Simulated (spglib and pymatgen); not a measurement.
An unreduced description of a crystal follows.

```
CELL_PARAMETERS angstrom
     -8.03037     0.00000     4.22044
     12.04555    -6.95450     0.00000
      4.01518     6.95450    -4.22044
ATOMIC_POSITIONS crystal
  Ce 0.16839 0.23039 0.26878
  Ce 0.16839 0.73039 0.26878
  Ce 0.66839 0.23039 0.76878
  Ce 0.66839 0.73039 0.76878
  Co 0.16839 0.89706 0.76878
  Co 0.16839 0.56373 0.76878
  Si 0.68090 0.57207 0.28130
  Si 0.65587 0.88872 0.25626
  Si 0.16839 0.40123 0.76878
  Si 0.16839 0.05955 0.76878
  Si 0.65587 0.05955 0.25626
  Si 0.68090 0.40123 0.28130
```

Problem. What is the symmetry of this crystal? Give space group, standard cell and sites.

Solution. Hexagonal, point group 6/mmm, Pearson symbol hP12; the primitive cell holds 12 atoms. Sites, in one of the equivalent choices of origin:

Space group P6/mmm (No. 191); a = b = 8.030 Å, c = 4.220 Å, α = β = 90.00°, γ = 120.00°

```tsv
atom	site	symmetry	x	y	z
Ce	3f	mmm	0.0000	0.5000	0.0000
Ce	1a	6/mmm	0.0000	0.0000	0.0000
Co	2d	-6m2	0.3333	0.6667	0.5000
Si	6m	mm2	0.1708	0.3417	0.5000
```

The structure is the DFT-relaxed one (GGA, GGA+U or r2SCAN) of Materials Project entry mp-20355. (spglib and pymatgen; tolerance 0.01 Å.)
